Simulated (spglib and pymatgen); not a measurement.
Space group P4/nmm, origin choice 1 (No. 129); a = b = 3.921 Å, c = 14.878 Å, α = β = γ = 90.00°

```tsv
atom	site	symmetry	x	y	z
Sr	2c	4mm	0.0000	0.5000	0.0906
Sr	2c	4mm	0.0000	0.5000	0.3418
Mn	2c	4mm	0.5000	0.0000	0.2104
Cl	2c	4mm	0.5000	0.0000	0.4226
O	4f	2mm.	0.0000	0.0000	0.2310
O	2c	4mm	0.5000	0.0000	0.0741
```

In the conventional cell, repeated periodically, the Mn atom at (0.5000, 0.0000, 0.2104) of the first cell is removed; no atom relaxes.

Task: Which space group has the crystal after this change?

Result: Tetragonal, point group 4mm (order 8, from 16), Pearson symbol tP13. (No energy is implied.) Sites in one of the equivalent settings:

Space group P4mm (No. 99); a = b = 3.921 Å, c = 14.878 Å, α = β = γ = 90.00°

```json
[
 {"atom": "Sr", "site": "1a", "symmetry": "4mm", "x": "0.0000", "y": "0.0000", "z": "0.0906"},
 {"atom": "Sr", "site": "1b", "symmetry": "4mm", "x": "0.5000", "y": "0.5000", "z": "0.9094"},
 {"atom": "Sr", "site": "1a", "symmetry": "4mm", "x": "0.0000", "y": "0.0000", "z": "0.3418"},
 {"atom": "Sr", "site": "1b", "symmetry": "4mm", "x": "0.5000", "y": "0.5000", "z": "0.6582"},
 {"atom": "Mn", "site": "1a", "symmetry": "4mm", "x": "0.0000", "y": "0.0000", "z": "0.7896"},
 {"atom": "Cl", "site": "1b", "symmetry": "4mm", "x": "0.5000", "y": "0.5000", "z": "0.4226"},
 {"atom": "Cl", "site": "1a", "symmetry": "4mm", "x": "0.0000", "y": "0.0000", "z": "0.5774"},
 {"atom": "O", "site": "2c", "symmetry": "2mm.", "x": "0.0000", "y": "0.5000", "z": "0.2310"},
 {"atom": "O", "site": "2c", "symmetry": "2mm.", "x": "0.0000", "y": "0.5000", "z": "0.7690"},
 {"atom": "O", "site": "1b", "symmetry": "4mm", "x": "0.5000", "y": "0.5000", "z": "0.0741"},
 {"atom": "O", "site": "1a", "symmetry": "4mm", "x": "0.0000", "y": "0.0000", "z": "0.9259"}
]
```

The structure is the DFT-relaxed one (GGA, GGA+U or r2SCAN) of Materials Project entry mp-542187. By spglib and pymatgen, symprec 0.01 Å.
